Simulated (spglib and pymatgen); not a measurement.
Simulated powder pattern, Co Kα, λ = 1.79026 Å (kinematic, ideal powder, no thermal factors, no anomalous dispersion; the 14 strongest lines at most, above 1 %, up to 2θ = 90°):

```csv
2θ (°),I/Imax (%)
32.25,56
32.39,53
37.39,100
37.52,98
37.57,97
42.03,42
42.16,41
54.01,51
54.15,51
64.15,44
64.40,95
64.40,47
64.49,43
64.64,42
```

### Question
Which structure gives this pattern?
A) Zr4CoNi, I422 (No. 97), a = b = 6.3766 Å, c = 5.3743 Å, α = β = γ = 90.00°
B) Co2(GeS)3, R-3, hexagonal axes (No. 148), a = b = 11.3013 Å, c = 13.8712 Å, α = β = 90.00°, γ = 120.00°
C) YCoNi, Imma (No. 74), a = 5.0284 Å, b = 5.0583 Å, c = 7.1877 Å, α = β = γ = 90.00°
D) CoNiS4, P2₁/c (No. 14), a = 5.5854 Å, b = 5.5669 Å, c = 5.5592 Å, α = γ = 90.00°, β = 90.36°

### Answer
D, CoNiS4, P2₁/c (No. 14), a = 5.5854 Å, b = 5.5669 Å, c = 5.5592 Å, α = γ = 90.00°, β = 90.36°

Other candidates: Co2(GeS)3, DFT-relaxed, Materials Project mp-2956; YCoNi, DFT-relaxed, Materials Project mp-1215957; Zr4CoNi, DFT-relaxed, Materials Project mp-1215379.

The structure is the DFT-relaxed one (GGA, GGA+U or r2SCAN) of Materials Project entry mp-1226064. Worked out with spglib and pymatgen to 0.01 Å.
